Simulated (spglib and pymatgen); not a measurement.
# Nd(MnSi)$_{2}$ in I4/mmm

Space group I4/mmm (No. 139); a = b = 3.959 Å, c = 10.682 Å, α = β = γ = 90.00°

```tsv
atom	site	symmetry	x	y	z
Nd	2a	4/mmm	0.0000	0.0000	0.0000
Mn	4d	-4m2	0.0000	0.5000	0.2500
Si	4e	4mm	0.0000	0.0000	0.3791
```

Task: How many optical modes are there at Γ, of which symmetry, and which show in IR and Raman spectra?

Result: Point group 4/mmm, 5 atoms in the primitive cell, 15 modes. Γ = A1g + B1g + 2Eg + 3A2u + 3Eu. Acoustic: A2u + Eu. IR active: 2A2u + 2Eu. Raman active: A1g + B1g + 2Eg. Silent: none. (Labels as in phonopy's character tables, standard setting.)

Task: State what symmetry allows for the dielectric, piezoelectric and elastic tensors.

Result: 
| Item | Value |
|---|---|
| Point group | 4/mmm |
| Centre of inversion | yes |
| Chiral (Sohncke) group | no |
| Spontaneous polarisation | forbidden |
| Dielectric tensor | 2 independent; non-zero ε11, ε22, ε33 |
| Piezoelectric tensor | all zero |
| Elastic tensor | 6 independent; non-zero C11, C12, C13, C22, C23, C33, C44, C55, C66 |

(Cartesian frame: a along x, b in the xy plane; Voigt indices.)

Coordinates from mp-3018 of the Materials Project (computed, not measured). By spglib and pymatgen, symprec 0.01 Å.
